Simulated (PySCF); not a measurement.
Gas-phase reaction: 2 SbCl₃ = 2 Sb + 3 Cl₂

Energies from PySCF (xtb for GFN2), thermal terms from the rigid-rotor harmonic-oscillator model, ideal gas at 1 bar. † marks an energy on the PBE0/def2-TZVP geometry and frequencies; other levels use their own. Open shells (unrestricted): Sb (multiplicity 4); the rest are closed-shell singlets. GFN2 has no spin-polarisation term. B3LYP is the form with VWN-RPA correlation. Sb: scalar-relativistic def2 core potential, no spin-orbit coupling.

| level | ΔH°(298 K), kJ |
|---|---|
| B3LYP/def2-TZVP† | 1164 |
| GFN2-xTB | 1249 |
| M06-2X/def2-TZVP† | ___ |
| PBE/def2-TZVP† | ___ |
| r2SCAN/def2-TZVP† | 1204 |
| ωB97M-V/def2-TZVP† | 1169 |
| ωB97X-V/def2-TZVP† | ___ |

**Question.** Some entries are withheld; supply them.

**Answer.** 
- M06-2X/def2-TZVP†, ΔH°(298 K), kJ: 1072
- PBE/def2-TZVP†, ΔH°(298 K), kJ: 1184
- ωB97X-V/def2-TZVP†, ΔH°(298 K), kJ: 1226
